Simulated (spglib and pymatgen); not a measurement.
Li$_{5}$Ni$_{9}$As$_{7}$ in P-6

Space group P-6 (No. 174); a = 9.3000 Å, b = 9.3000 Å, c = 3.7611 Å, α = 90.00°, β = 90.00°, γ = 120.00°

| atom | site | symmetry | x | y | z |
|---|---|---|---|---|---|
| Li | 3j | m.. | 0.1009 | 0.2139 | 0.0000 |
| Li | 1f | -6.. | 0.6667 | 0.3333 | 0.5000 |
| Li | 1c | -6.. | 0.3333 | 0.6667 | 0.0000 |
| Ni | 3j | m.. | 0.6089 | 0.0417 | 0.0000 |
| Ni | 3k | m.. | 0.2907 | 0.1716 | 0.5000 |
| Ni | 3k | m.. | 0.0464 | 0.4276 | 0.5000 |
| As | 3k | m.. | 0.2957 | 0.4235 | 0.5000 |
| As | 1b | -6.. | 0.0000 | 0.0000 | 0.5000 |
| As | 3j | m.. | 0.4172 | 0.1297 | 0.0000 |

Problem. Generate every atomic position in the conventional cell.

Solution. 21 atoms, in fractional coordinates:

```csv
atom,x,y,z
Li,0.1009,0.2139,0.0000
Li,0.1130,0.8991,0.0000
Li,0.7861,0.8870,0.0000
Li,0.6667,0.3333,0.5000
Li,0.3333,0.6667,0.0000
Ni,0.4328,0.3911,0.0000
Ni,0.6089,0.0417,0.0000
Ni,0.9583,0.5672,0.0000
Ni,0.2907,0.1716,0.5000
Ni,0.8284,0.1191,0.5000
Ni,0.8809,0.7093,0.5000
Ni,0.0464,0.4276,0.5000
Ni,0.3812,0.9536,0.5000
Ni,0.5724,0.6188,0.5000
As,0.1278,0.7043,0.5000
As,0.2957,0.4235,0.5000
As,0.5765,0.8722,0.5000
As,0.0000,0.0000,0.5000
As,0.4172,0.1297,0.0000
As,0.7125,0.5828,0.0000
As,0.8703,0.2875,0.0000
```

Coordinates from mp-1211146 of the Materials Project (computed, not measured). Analysis: spglib and pymatgen, 0.01 Å.
